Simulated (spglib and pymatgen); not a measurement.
**CaGa₄: a form to analyse**

Space group C2/m (No. 12); a = 6.108 Å, b = 6.092 Å, c = 6.085 Å, α = 90.00°, β = 119.71°, γ = 90.00°

```tsv
atom	site	symmetry	x	y	z
Ca	2a	2/m	0.0000	0.0000	0.0000
Ga	4i	m	0.1061	0.5000	0.2307
Ga	4h	2	0.5000	0.2581	0.5000
```

**Question.** Which reflections appear in the electron diffraction pattern down [112]?

**Answer.** one of each Friedel pair, out to 0.82 1/Å (kinematic intensities, thin crystal, no double diffraction; above 0.5 % of the strongest):

| hkl | g (1/Å) | d (Å) | I (%) |
|---|---|---|---|
| 1 -1 0 | 0.250 | 4.001 | 2.7 |
| 1 1 -1 | 0.251 | 3.986 | 3.4 |
| 2 0 -1 | 0.327 | 3.054 | 12 |
| 0 2 -1 | 0.379 | 2.639 | 100 |
| 2 -2 0 | 0.500 | 2.000 | 2.4 |
| 2 2 -2 | 0.502 | 1.993 | 7.2 |
| 3 -1 -1 | 0.526 | 1.902 | 4.7 |
| 1 -3 1 | 0.591 | 1.692 | 22 |
| 1 3 -2 | 0.592 | 1.689 | 15 |
| 4 0 -2 | 0.655 | 1.527 | 86 |
| 3 -3 0 | 0.750 | 1.334 | 5.2 |
| 3 3 -3 | 0.753 | 1.329 | 18 |
| 4 -2 -1 | 0.755 | 1.324 | 35 |
| 4 2 -3 | 0.758 | 1.320 | 19 |
| 0 4 -2 | 0.758 | 1.319 | 2.0 |
| 2 -4 1 | 0.824 | 1.213 | 21 |

Structure: Materials Project mp-2461, relaxed with DFT. Worked out with spglib and pymatgen to 0.01 Å.
